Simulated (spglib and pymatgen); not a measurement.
Simulated powder pattern, Cu Kα, λ = 1.54184 Å (kinematic, ideal powder, no thermal factors, no anomalous dispersion; the 14 strongest lines at most, above 1 %, up to 2θ = 90°):

```
2θ (°)  I/Imax (%)
------  ----------
19.43           38
27.16          100
28.35           21
34.60           17
39.11           40
39.44           88
43.12           20
49.28           33
52.41           22
56.76           30
60.26           14
71.53           16
74.43           15
78.08           12
```

Question: Pick the candidate that matches the pattern.
A. Sm4MgIr, F-43m (No. 216), a = b = c = 13.9746 Å, α = β = γ = 90.00°
B. MgBIr, P6₂22 (No. 180), a = b = 5.2760 Å, c = 9.4453 Å, α = β = 90.00°, γ = 120.00°
C. Mg3(Ni10B3)2, Fm-3m (No. 225), a = b = c = 10.5565 Å, α = β = γ = 90.00°
D. Tb4MgIr, F-43m (No. 216), a = b = c = 13.7436 Å, α = β = γ = 90.00°

Answer: B, MgBIr, P6₂22 (No. 180), a = b = 5.2760 Å, c = 9.4453 Å, α = β = 90.00°, γ = 120.00°

Other candidates: Sm4MgIr, DFT-relaxed, Materials Project mp-1208958; Mg3(Ni10B3)2, DFT-relaxed, Materials Project mp-10117; Tb4MgIr, DFT-relaxed, Materials Project mp-567351.

Coordinates from mp-569048 of the Materials Project (computed, not measured). Worked out with spglib and pymatgen to 0.01 Å.
